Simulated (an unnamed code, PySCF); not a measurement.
This triplet is an excited state, 1.49 eV above the relaxed singlet at the level B3LYP-D3(BJ)/def2-TZVP (PySCF).

A geometry relaxed with B3LYP-D3(BJ)/def2-TZVP (unnamed code), charge 0, multiplicity 3:

```xyz
7

Ge     0.4891    -0.4189    -0.9712
N      3.0972     0.2562     0.4915
C     -1.2113     0.0059    -0.0047
H     -2.0505    -0.3122    -0.6161
H     -1.1901    -0.5389     0.9370
H     -1.2354     1.0818     0.1560
C      2.0925     0.0129    -0.0351
```

**Question.** Write the SMILES of this molecule.

**Answer.** `[CH3][Ge][C]#N`
